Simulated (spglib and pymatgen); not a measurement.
Space group Immm (No. 71); a = 4.068 Å, b = 6.468 Å, c = 13.459 Å, α = β = γ = 90.00°

```
atom  site  symmetry       x       y       z
----  ----  --------  ------  ------  ------
Tm      4j       mm2  0.0000  0.5000  0.1296
Tm      2a       mmm  0.0000  0.0000  0.0000
Si      4i       mm2  0.0000  0.0000  0.2163
Si      4h       m2m  0.0000  0.1855  0.5000
Cu      8l       m..  0.0000  0.3086  0.3304
```

Task: Generate every atomic position in the conventional cell.

Result: 22 atoms, in fractional coordinates:

| atom | x | y | z |
|---|---|---|---|
| Tm | 0.0000 | 0.5000 | 0.1296 |
| Tm | 0.0000 | 0.5000 | 0.8704 |
| Tm | 0.5000 | 0.0000 | 0.3704 |
| Tm | 0.5000 | 0.0000 | 0.6296 |
| Tm | 0.0000 | 0.0000 | 0.0000 |
| Tm | 0.5000 | 0.5000 | 0.5000 |
| Si | 0.0000 | 0.0000 | 0.2163 |
| Si | 0.0000 | 0.0000 | 0.7837 |
| Si | 0.5000 | 0.5000 | 0.2837 |
| Si | 0.5000 | 0.5000 | 0.7163 |
| Si | 0.0000 | 0.1855 | 0.5000 |
| Si | 0.0000 | 0.8145 | 0.5000 |
| Si | 0.5000 | 0.3145 | 0.0000 |
| Si | 0.5000 | 0.6855 | 0.0000 |
| Cu | 0.0000 | 0.3086 | 0.3304 |
| Cu | 0.0000 | 0.3086 | 0.6696 |
| Cu | 0.0000 | 0.6914 | 0.3304 |
| Cu | 0.0000 | 0.6914 | 0.6696 |
| Cu | 0.5000 | 0.1914 | 0.1696 |
| Cu | 0.5000 | 0.1914 | 0.8304 |
| Cu | 0.5000 | 0.8086 | 0.1696 |
| Cu | 0.5000 | 0.8086 | 0.8304 |

Structure: Materials Project mp-1102518, relaxed with DFT. Analysis: spglib and pymatgen, 0.01 Å.
